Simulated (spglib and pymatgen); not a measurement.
# LaIr2 in Fd-3m

Space group Fd-3m, origin choice 1 (No. 227); a = b = c = 7.7095 Å, α = β = γ = 90.00°

| atom | site | symmetry | x | y | z |
|---|---|---|---|---|---|
| La | 8b | -43m | 0.5000 | 0.5000 | 0.5000 |
| Ir | 16c | .-3m | 0.1250 | 0.1250 | 0.1250 |

Problem. Expand the sites to the full conventional cell.

Solution. 24 atoms, in fractional coordinates:

```json
[
 {"atom": "La", "x": "0.0000", "y": "0.0000", "z": "0.5000"},
 {"atom": "La", "x": "0.0000", "y": "0.5000", "z": "0.0000"},
 {"atom": "La", "x": "0.2500", "y": "0.2500", "z": "0.7500"},
 {"atom": "La", "x": "0.2500", "y": "0.7500", "z": "0.2500"},
 {"atom": "La", "x": "0.5000", "y": "0.0000", "z": "0.0000"},
 {"atom": "La", "x": "0.5000", "y": "0.5000", "z": "0.5000"},
 {"atom": "La", "x": "0.7500", "y": "0.2500", "z": "0.2500"},
 {"atom": "La", "x": "0.7500", "y": "0.7500", "z": "0.7500"},
 {"atom": "Ir", "x": "0.1250", "y": "0.1250", "z": "0.1250"},
 {"atom": "Ir", "x": "0.1250", "y": "0.3750", "z": "0.3750"},
 {"atom": "Ir", "x": "0.1250", "y": "0.6250", "z": "0.6250"},
 {"atom": "Ir", "x": "0.1250", "y": "0.8750", "z": "0.8750"},
 {"atom": "Ir", "x": "0.3750", "y": "0.1250", "z": "0.3750"},
 {"atom": "Ir", "x": "0.3750", "y": "0.3750", "z": "0.1250"},
 {"atom": "Ir", "x": "0.3750", "y": "0.6250", "z": "0.8750"},
 {"atom": "Ir", "x": "0.3750", "y": "0.8750", "z": "0.6250"},
 {"atom": "Ir", "x": "0.6250", "y": "0.1250", "z": "0.6250"},
 {"atom": "Ir", "x": "0.6250", "y": "0.3750", "z": "0.8750"},
 {"atom": "Ir", "x": "0.6250", "y": "0.6250", "z": "0.1250"},
 {"atom": "Ir", "x": "0.6250", "y": "0.8750", "z": "0.3750"},
 {"atom": "Ir", "x": "0.8750", "y": "0.1250", "z": "0.8750"},
 {"atom": "Ir", "x": "0.8750", "y": "0.3750", "z": "0.6250"},
 {"atom": "Ir", "x": "0.8750", "y": "0.6250", "z": "0.3750"},
 {"atom": "Ir", "x": "0.8750", "y": "0.8750", "z": "0.1250"}
]
```

The structure is the DFT-relaxed one (GGA, GGA+U or r2SCAN) of Materials Project entry mp-1463. (spglib and pymatgen; tolerance 0.01 Å.)
